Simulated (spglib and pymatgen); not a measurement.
Sr₄MnRuO₈ structure problem

Space group Cmmm (No. 65); a = 5.657 Å, b = 12.489 Å, c = 5.656 Å, α = 90.00°, β = 90.00°, γ = 90.00°

```tsv
atom	site	symmetry	x	y	z
Sr	4i	m2m	0.0000	0.3576	0.0000
Sr	4j	m2m	0.5000	0.3555	0.5000
Mn	2c	mmm	0.0000	0.5000	0.5000
Ru	2a	mmm	0.0000	0.0000	0.0000
O	8o	.m.	0.2452	0.0000	0.2452
O	4i	m2m	0.0000	0.1617	0.0000
O	4j	m2m	0.5000	0.1574	0.5000
```

**Question.** With the formal charges Sr +2, Mn +4, Ru +4, O -2, give the electrostatic site potentials and the Ewald energy per formula unit.

**Answer.** Ewald energy -434.74 eV per Sr4MnRuO8 (-41946 kJ/mol). Potentials: Sr (4i) -19.73 V, Sr (4j) -19.58 V, Mn (2c) -43.00 V, Ru (2a) -44.24 V, O (8o) 24.84 V, O (4i) 20.14 V, O (4j) 21.00 V (zero of potential: the cell average). This is the point-charge term alone, without repulsion, polarisation or covalency.

Structure: Materials Project mp-1218516, relaxed with DFT. Worked out with spglib and pymatgen to 0.01 Å.
